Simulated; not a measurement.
Worked example: self-consistent single point of ZrO₂ (P4_2/nmc, 6 atoms in the cell) in the unnamed code.

Method of the run: HSE06, PAW files at level accurate made with PBE (plane waves; the unnamed code).

```yaml
crystal:
  lattice:
    - [3.51341, 0.00000, 0.00000]
    - [0.00000, 3.51341, 0.00000]
    - [0.00000, 0.00000, 5.09923]
  atoms:
    - { symbol: Zr, position: [0.00000, 0.00000, 0.00000] }
    - { symbol: Zr, position: [0.50000, 0.50000, 0.50000] }
    - { symbol: O, position: [0.00000, 0.50000, 0.30177] }
    - { symbol: O, position: [0.00000, 0.50000, 0.80177] }
    - { symbol: O, position: [0.50000, 0.00000, 0.19823] }
    - { symbol: O, position: [0.50000, 0.00000, 0.69823] }
```

Reference input (self-consistent single point, DFT, HSE06, plane waves, default PAW files made with PBE): basis.ecutwfc = 420 eV; kpoints.mp_grid.grid = 5 5 3; hamiltonian.xc = hse06; hamiltonian.pseudopotentials = {kind: paw} (the program's default PAW files); scf.occupations.method = fermi_dirac; scf.occupations.width = 0.02 eV. This run's input differs from it in these lines:

Input for the unnamed code:
```diff
@@ -12,4 +12,2 @@
     - { symbol: O, position_ang: [1.756703, 0.000000, 3.560438] }
-basis:
-  ecutwfc: 420.0
 kpoints:
@@ -21,2 +19,3 @@
     kind: paw
+    level: accurate
 scf:
```

The program printed (abridged):

```
   [... inner SCF lines left out ...]
SCF 1 stopped early in 5 iterations: F = -10648.678886 eV  dr2 = 9.17e-4
Functional: x = pbe(κ = 0.804, μ = 0.2195149727645171) + 0.25 (exact − pbe) at short range (hse, ω = 0.20786987370883472 Å⁻¹), c = pbe(β = 0.06672455060314922); HSE06 as pw.x's `hse` composes it (authors' and Libxc's form: `xc: wpbeh`)
Exchange kernel: α = 0.2500, screened, ω = 0.2079 Å⁻¹, Wigner–Seitz truncation, v(0) = 1037.5243 eV·Å³, q-mesh 5×5×3, nearest image of the exchange supercell L = 15.30 Å, pair-density grid 24×24×36, without the augmentation charges, whose exchange [...]
SCF 2 stopped early in 6 iterations: F = -10653.178153 eV  dr2 = 5.11e-7
hybrid outer 1: dexx = +3.174e-2 eV, tail = 8.31e-6 eV
Exchange kernel: α = 0.2500, screened, ω = 0.2079 Å⁻¹, Wigner–Seitz truncation, v(0) = 1037.5243 eV·Å³, q-mesh 5×5×3, nearest image of the exchange supercell L = 15.30 Å, pair-density grid 24×24×36, without the augmentation charges, whose exchange [...]
SCF 3 converged in 4 iterations: F = -10653.178108 eV  dr2 = 6.49e-10
hybrid outer 2: dexx = +2.211e-7 eV, tail = 2.42e-9 eV, Δε = 5.35e-4 eV (about 9.60e-6 eV left of the loop's levels), ΔF = 7.79e-5 eV/Å (tail 1.34e-5)
hybrid SCF converged: 2 outer / 10 inner (+5 warm-up), last move |dexx| = 2.21e-7 eV, tail = 2.42e-9 eV
Stability not checked (fock_operator)
Free energy (F): -10653.178108 eV
Frozen-core exchange: fock
Internal energy: -10653.178108 eV  (E = F + TS)
E sigma→0 (E₀):  -10653.178108 eV
Fermi energy:    14.110758 eV
--- Forces (eV/Å), atoms counted from 1 ---
  atom   1  Zr     0.00000000     0.00000000     0.00000000
  atom   2  Zr     0.00000000     0.00000000     0.00000000
  atom   3  O      0.00000000     0.00000000    -0.35383744
  atom   4  O      0.00000000     0.00000000    -0.35383744
  atom   5  O      0.00000000     0.00000000     0.35383744
  atom   6  O      0.00000000     0.00000000     0.35383744
--- Stress (GPa, compression-positive) ---
       18.697209       0.000000       0.000000
        0.000000      18.697209       0.000000
        0.000000       0.000000      15.946246
  P = ⅓ Tr σ = 17.7802 GPa (177.802 kbar)
  The stress holds the Pulay correction. Without it, at fixed plane waves, as pw.x and ABINIT print it: P = 17.7427 GPa
```

The run converged, with 15 iterations in all over 3 SCF loops. Against the reference run the pressure moves little (17.82 to 17.78 GPa), the largest force hardly changes (0.361 to 0.354 eV/Å) and the gap on the mesh hardly changes (5.965 to 5.964 eV). The full log also holds: “WARN basis.ecutwfc = 900 eV, the default”.

The starting cell comes from a database of computed structures (which also holds hypothetical and non-ambient phases and stackings), without a prior relaxation at this level. Its lattice was rescaled by a random factor within 2.5 % of one. With a pressure of about 18 GPa the cell is away from its equilibrium volume at this level. The unnamed code's pressure includes its estimate of the finite-basis (Pulay) stress.

Cost on one core of a shared machine: roughly 3 min.
